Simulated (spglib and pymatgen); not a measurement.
Space group C2/m (No. 12); a = 10.5833 Å, b = 4.0994 Å, c = 7.9319 Å, α = 90.00°, β = 107.58°, γ = 90.00°

```csv
atom,site,symmetry,x,y,z
Ho,4i,m,0.3761,0.0000,0.3078
Ho,2a,2/m,0.0000,0.0000,0.0000
Co,4i,m,0.3062,0.0000,0.6260
Ge,4i,m,0.0977,0.0000,0.3989
Ge,4i,m,0.2081,0.5000,0.0806
```

Task: List the spots of the zero-order Laue zone for the beam along [101].

Result: one of each Friedel pair, out to 0.84 1/Å (kinematic intensities, thin crystal, no double diffraction; above 0.5 % of the strongest):

```tsv
hkl	g (1/Å)	d (Å)	I (%)
2 0 -2	0.279	3.590	2.7
1 1 -1	0.281	3.560	8.4
1 -1 -1	0.281	3.560	8.4
3 1 -3	0.484	2.067	48
3 -1 -3	0.484	2.067	48
020	0.488	2.050	100
2 2 -2	0.562	1.780	1.0
2 -2 -2	0.562	1.780	1.0
5 1 -5	0.738	1.355	2.0
5 -1 -5	0.738	1.355	2.0
1 3 -1	0.745	1.342	1.9
1 -3 -1	0.745	1.342	1.9
3 3 -3	0.843	1.187	16
3 -3 -3	0.843	1.187	16
```

Structure: Materials Project mp-1078740, relaxed with DFT. By spglib and pymatgen, symprec 0.01 Å.
